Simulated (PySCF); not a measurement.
Gas-phase reaction: 2 SnCl₃ + C₂Cl₄ ⇌ 2 SnCl₄ + 2 CCl

Energies from PySCF (xtb for GFN2), thermal terms from the rigid-rotor harmonic-oscillator model, ideal gas at 1 bar. † marks an energy on the PBE0/def2-TZVP geometry and frequencies; other levels use their own. CCSD(T) freezes the core. Open shells (unrestricted): SnCl₃ (multiplicity 2), CCl (multiplicity 2, electronic degeneracy 4); the rest are closed-shell singlets. GFN2 has no spin-polarisation term. Spin-orbit splitting is ignored; it lowers the true energy and changes the entropy of CCl. Sn: scalar-relativistic def2 core potential, no spin-orbit coupling. SnCl₃: computed as isolated molecules; such fragments, hydroxides, amides, oligomers or adducts are transient or little studied in the gas. CCSD(T) isn't extrapolated to the basis-set limit. The harmonic model lacks anharmonicity and excited electronic states, which grow with temperature; levels with a mode under 35 cm⁻¹ are left out. Soft modes under 120 cm⁻¹ make the harmonic entropy rough for SnCl₃, C₂Cl₄, SnCl₄.

ΔH° and ΔS° at 298 K: CCSD(T)/def2-SVP† 415 kJ, 143 J/K; GFN2-xTB 835 kJ, 136 J/K; HF/def2-TZVP† 249 kJ, 143 J/K.

Question: With the heat capacities included, give log10 K (1 bar) at 600, 800, 1200, 1400, 2000 K from CCSD(T)/def2-SVP†, GFN2-xTB, HF/def2-TZVP†.

Answer: 
```
T (K)  CCSD(T)/def2-SVP†  GFN2-xTB  HF/def2-TZVP†
-----  -----------------  --------  -------------
600                -28.6     -65.5          -14.2
800                -19.5     -47.3           -8.7
1200               -10.5     -29.2           -3.2
1400                -7.9     -24.0           -1.7
2000                -3.3     -14.7            1.1
```
